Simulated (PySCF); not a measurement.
Gas-phase reaction: c-Si3H6 + 4 SiCl3NH2 ⇌ 6 SiHCl2 + Si(NH2)4

Method: PySCF energies plus ideal-gas RRHO corrections (1 bar). † marks an energy on the PBE0/def2-TZVP geometry and frequencies; other levels use their own. MP2 freezes the core. 6-31G* has spherical d functions here. Open shells (unrestricted): SiHCl2 (multiplicity 2); the rest are closed-shell singlets. B3LYP is the form with VWN-RPA correlation. c-Si3H6, SiCl3NH2, SiHCl2, Si(NH2)4: computed as isolated molecules; such fragments, hydroxides, amides, oligomers or adducts are transient or little studied in the gas. MP2 isn't extrapolated to the basis-set limit.

```
level               ΔH°(298 K), kJ
------------------  --------------
B3LYP/def2-TZVP†               [?]
HF/6-31G*                      602
HF/def2-TZVP†                  583
M06-2X/def2-TZVP†              [?]
MP2/def2-SVP†                  [?]
MP2/def2-TZVPP†                880
PBE/def2-SVP                   825
PBE/def2-TZVP†                 [?]
ωB97M-V/def2-TZVP†             891
ωB97X-V/def2-TZVP†             892
```

Problem. Some entries are withheld; supply them.

Solution. 
- B3LYP/def2-TZVP†, ΔH°(298 K), kJ: 750
- M06-2X/def2-TZVP†, ΔH°(298 K), kJ: 805
- MP2/def2-SVP†, ΔH°(298 K), kJ: 883
- PBE/def2-TZVP†, ΔH°(298 K), kJ: 782
